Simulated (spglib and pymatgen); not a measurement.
Simulated powder pattern, Co Kα, λ = 1.79026 Å (kinematic, ideal powder, no thermal factors, no anomalous dispersion; the 14 strongest lines at most, above 1 %, up to 2θ = 90°):

| 2θ (°) | I/Imax (%) |
|---|---|
| 28.83 | 16 |
| 32.98 | 35 |
| 34.38 | 100 |
| 35.29 | 42 |
| 35.40 | 21 |
| 35.54 | 23 |
| 36.77 | 68 |
| 38.64 | 40 |
| 39.26 | 53 |
| 50.18 | 40 |
| 51.67 | 35 |
| 64.12 | 16 |
| 66.77 | 24 |
| 68.88 | 31 |

Question: Which structure gives this pattern?
A) Ni3Ge, Pm-3m (No. 221), a = b = c = 3.5303 Å, α = β = γ = 90.00°
B) NiBi, P6₃/mmc (No. 194), a = b = 4.1179 Å, c = 5.2438 Å, α = β = 90.00°, γ = 120.00°
C) Bi2Te3, R-3m, hexagonal axes (No. 166), a = b = 4.4181 Å, c = 32.2573 Å, α = β = 90.00°, γ = 120.00°
D) NiBi3, Pnma (No. 62), a = 8.9643 Å, b = 4.1081 Å, c = 11.7776 Å, α = β = γ = 90.00°

Answer: D, NiBi3, Pnma (No. 62), a = 8.9643 Å, b = 4.1081 Å, c = 11.7776 Å, α = β = γ = 90.00°

Other candidates: NiBi, DFT-relaxed, Materials Project mp-999318; Ni3Ge, DFT-relaxed, Materials Project mp-21008; Bi2Te3, DFT-relaxed, Materials Project mp-34202.

The structure is the DFT-relaxed one (GGA, GGA+U or r2SCAN) of Materials Project entry mp-23179. (spglib and pymatgen; tolerance 0.01 Å.)
